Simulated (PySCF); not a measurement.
Gas-phase reaction: 2 (CH3)2Si + SiHF → 3 SiH4 + CHF + 3 C

Energies from PySCF, thermal terms from the rigid-rotor harmonic-oscillator model, ideal gas at 1 bar. † marks an energy on the PBE0/def2-TZVP geometry and frequencies; other levels use their own. CCSD(T) freezes the core. 6-31G* has spherical d functions here. Open shells (unrestricted): C (multiplicity 3, electronic degeneracy 9); the rest are closed-shell singlets. Spin-orbit splitting is ignored; it lowers the true energy and changes the entropy of C. B3LYP is the form with VWN-RPA correlation. No R ln 2 is added for the mirror-image form of (CH3)2Si. (CH3)2Si, SiHF, CHF: computed as isolated molecules; such fragments, hydroxides, amides, oligomers or adducts are transient or little studied in the gas. CCSD(T) isn't extrapolated to the basis-set limit; its ΔH°(298 K) is 2115.0 kJ in def2-SVP and 2168.4 kJ in def2-TZVPP. The harmonic model lacks anharmonicity and excited electronic states, which grow with temperature; levels with a mode under 35 cm⁻¹ are left out. Internal rotation in (CH3)2Si is treated as a harmonic vibration of one conformer, which makes the entropy rough.

ΔH° and ΔS° at 298 K: B3LYP/6-31G* 2204 kJ, 473 J/K; B3LYP/def2-TZVP† 2200 kJ, 479 J/K; CCSD(T)/def2-TZVPP† 2168 kJ, 479 J/K; HF/def2-TZVP† 1574 kJ, 479 J/K.

With the heat capacities included, give log10 K (1 bar) at 500, 600, 1000, 1400, 1800 K from B3LYP/6-31G*, B3LYP/def2-TZVP†, CCSD(T)/def2-TZVPP†, HF/def2-TZVP†.


| T (K) | B3LYP/6-31G* | B3LYP/def2-TZVP† | CCSD(T)/def2-TZVPP† | HF/def2-TZVP† |
|---|---|---|---|---|
| 500 | -205.4 | -204.8 | -201.4 | -139.3 |
| 600 | -167.0 | -166.4 | -163.6 | -111.9 |
| 1000 | -90.0 | -89.6 | -87.9 | -56.9 |
| 1400 | -57.0 | -56.6 | -55.4 | -33.2 |
| 1800 | -38.6 | -38.3 | -37.4 | -20.1 |
